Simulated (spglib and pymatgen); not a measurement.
Film: Rb2NiP2, Cmcm (No. 63), a = 6.6705 Å, b = 14.0574 Å, c = 5.7350 Å, α = β = γ = 90.00°.

Substrate: GaAs, F-43m (No. 216), a = b = c = 5.7502 Å, α = β = γ = 90.00°; face (001).

Q: How well do low-index faces of Rb2NiP2 match GaAs (001)? Give a small common cell within about 3 % in length and 1 % in angle.

A: This is not unique; one that fits is lattice matching after Zur and McGill, cells up to 250 Å², about 3 % in length and 1 % in angle, strain as put on the film; geometry alone, chemistry at the interface ignored.

```json
[
 {"film face": "(100)", "film meshes": "2", "substrate meshes": "10", "area (Å²)": "165.3", "side 1 (Å)": "5.75", "side 2 (Å)": "28.75", "angle (°)": "90.0", "strain 1 (%)": "+0.3", "strain 2 (%)": "+2.3"},
 {"film face": "(010)", "film meshes": "6", "substrate meshes": "14", "area (Å²)": "231.5", "side 1 (Å)": "5.75", "side 2 (Å)": "40.25", "angle (°)": "90.0", "strain 1 (%)": "+0.3", "strain 2 (%)": "+0.6"},
 {"film face": "(001)", "film meshes": "none", "substrate meshes": "–", "area (Å²)": "–", "side 1 (Å)": "–", "side 2 (Å)": "–", "angle (°)": "–", "strain 1 (%)": "–", "strain 2 (%)": "–"},
 {"film face": "(110)", "film meshes": "3", "substrate meshes": "8", "area (Å²)": "132.3", "side 1 (Å)": "5.75", "side 2 (Å)": "23.00", "angle (°)": "90.0", "strain 1 (%)": "+0.3", "strain 2 (%)": "-1.5"}
]
```

GaAs: Structure: Materials Project mp-2534, relaxed with DFT.

Structure: Materials Project mp-1205511, relaxed with DFT. Worked out with spglib and pymatgen to 0.01 Å.
